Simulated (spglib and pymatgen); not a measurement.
TmCuPbSe$_{3}$: orthorhombic, a = 10.5393 Å, b = 4.0481 Å, c = 13.6554 Å, α = 90.00°, β = 90.00°, γ = 90.00°.

### Question
Compute d for (233) and (1 3 -2) and their interplanar angle.

### Answer
d(233) = 1.256 Å, d(1 3 -2) = 1.313 Å, angle between normals 28.0°; both lie in the zone [-15 7 3].

### Question
Give the spacings of the planes (2 -1 3) and (2 3 -1) and the angle between them.

### Answer
d(2 -1 3) = 2.623 Å, d(2 3 -1) = 1.301 Å, angle between normals 123.8°; both lie in the zone [-1 1 1].

### Question
Give the spacings of the planes (223) and (110) and the angle between them.

### Answer
d(223) = 1.745 Å, d(110) = 3.779 Å, angle between normals 22.5°; both lie in the zone [-1 1 0].

Coordinates from mp-640324 of the Materials Project (computed, not measured). Analysis: spglib and pymatgen, 0.01 Å.
